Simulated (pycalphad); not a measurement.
Computed with pycalphad from the COST 507 light-alloy database (1999), at 1 atm. The data set is of 1999 and partly superseded. Phase fractions are per mole of atoms.

Q: Give the equilibrium state of Li-57.1Al (wt.%) at 680 K.

A: liquid, fraction 0.547, with 37.8 Al wt.%; AL2LI3, fraction 0.453, with 72.2 Al wt.%.

Q: Give the equilibrium state of Li-57.1Al (wt.%) at 560 K.

A: AL4LI9, fraction 0.791, with 63.3 Al wt.%; liquid, fraction 0.209, with 18.5 Al wt.%.

Database names, with the compositions (at.%) that they take in these runs: AL2LI3: Li 60 Al 40; AL4LI9: Li 69 Al 31.
